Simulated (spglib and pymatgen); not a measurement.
Dy(SiPt)2 in P4/nmm

Space group P4/nmm, origin choice 1 (No. 129); a = b = 4.1600 Å, c = 9.8733 Å, α = β = γ = 90.00°

| atom | site | symmetry | x | y | z |
|---|---|---|---|---|---|
| Dy | 2c | 4mm | 0.0000 | 0.5000 | 0.2542 |
| Si | 2b | -4m2 | 0.5000 | 0.5000 | 0.5000 |
| Si | 2c | 4mm | 0.5000 | 0.0000 | 0.1345 |
| Pt | 2a | -4m2 | 0.0000 | 0.0000 | 0.0000 |
| Pt | 2c | 4mm | 0.5000 | 0.0000 | 0.3755 |

Q: Generate every atomic position in the conventional cell.

A: 10 atoms, in fractional coordinates:

| atom | x | y | z |
|---|---|---|---|
| Dy | 0.0000 | 0.5000 | 0.2542 |
| Dy | 0.5000 | 0.0000 | 0.7458 |
| Si | 0.0000 | 0.0000 | 0.5000 |
| Si | 0.5000 | 0.5000 | 0.5000 |
| Si | 0.0000 | 0.5000 | 0.8655 |
| Si | 0.5000 | 0.0000 | 0.1345 |
| Pt | 0.0000 | 0.0000 | 0.0000 |
| Pt | 0.5000 | 0.5000 | 0.0000 |
| Pt | 0.0000 | 0.5000 | 0.6245 |
| Pt | 0.5000 | 0.0000 | 0.3755 |

Structure: Materials Project mp-1080061, relaxed with DFT. Analysis: spglib and pymatgen, 0.01 Å.
